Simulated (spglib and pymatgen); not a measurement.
Space group Cmcm (No. 63); a = 6.8587 Å, b = 11.0590 Å, c = 8.4997 Å, α = 90.00°, β = 90.00°, γ = 90.00°

```csv
atom,site,symmetry,x,y,z
Rb,4a,2/m..,0.0000,0.0000,0.0000
Ca,4c,m2m,0.0000,0.3091,0.2500
Hf,4c,m2m,0.0000,0.6950,0.2500
F,8g,..m,0.2090,0.1424,0.2500
F,4c,m2m,0.0000,0.5125,0.2500
F,8f,m..,0.0000,0.7043,0.0152
F,8g,..m,0.3257,0.3490,0.2500
```

Task: Decompose the zone-centre vibrations into irreducible representations and say which are IR or Raman active.

Result: Point group mmm, 20 atoms in the primitive cell, 60 modes. Γ = 9Ag + 8B1g + 3B2g + 7B3g + 4Au + 9B1u + 11B2u + 9B3u. Acoustic: B1u + B2u + B3u. IR active: 8B1u + 10B2u + 8B3u. Raman active: 9Ag + 8B1g + 3B2g + 7B3g. Silent: 4Au. (Labels as in phonopy's character tables, standard setting.)

The structure is the DFT-relaxed one (GGA, GGA+U or r2SCAN) of Materials Project entry mp-1209253. (spglib and pymatgen; tolerance 0.01 Å.)
